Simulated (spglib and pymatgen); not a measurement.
An unreduced description of a crystal follows.

```cif
data_C2Hf4In2
_chemical_formula_sum 'C2 Hf4 In2'
_space_group_name_H-M_alt 'P 1'
_space_group_IT_number 1
_cell_length_a 14.77339
_cell_length_b 3.31007
_cell_length_c 15.13967
_cell_angle_alpha 96.276
_cell_angle_beta 12.629
_cell_angle_gamma 90.000
loop_
_space_group_symop_operation_xyz
  'x, y, z'
loop_
_atom_site_label
_atom_site_type_symbol
_atom_site_fract_x
_atom_site_fract_y
_atom_site_fract_z
_atom_site_occupancy
C1 C 0.40045 0.45305 0.19353 1
C2 C 0.90045 0.45305 0.19353 1
Hf1 Hf 0.98486 0.11972 0.52687 1
Hf2 Hf 0.15152 0.78638 0.86020 1
Hf3 Hf 0.64938 0.11972 0.52687 1
Hf4 Hf 0.81604 0.78638 0.86020 1
In1 In 0.48378 0.78638 0.86020 1
In2 In 0.31712 0.11972 0.52687 1
```

Q: Determine the space group and list the independent atoms.

A: Hexagonal, point group 6/mmm, Pearson symbol hP8; the primitive cell holds 8 atoms. Sites, in one of the equivalent choices of origin:

Space group P6₃/mmc (No. 194); a = 3.3101 Å, b = 3.3101 Å, c = 14.7734 Å, α = 90.00°, β = 90.00°, γ = 120.00°

| atom | site | symmetry | x | y | z |
|---|---|---|---|---|---|
| Hf | 4f | 3m. | 0.3333 | 0.6667 | 0.0823 |
| In | 2d | -6m2 | 0.6667 | 0.3333 | 0.2500 |
| C | 2a | -3m. | 0.0000 | 0.0000 | 0.0000 |

Structure: Materials Project mp-22156, relaxed with DFT. Analysis: spglib and pymatgen, 0.01 Å.
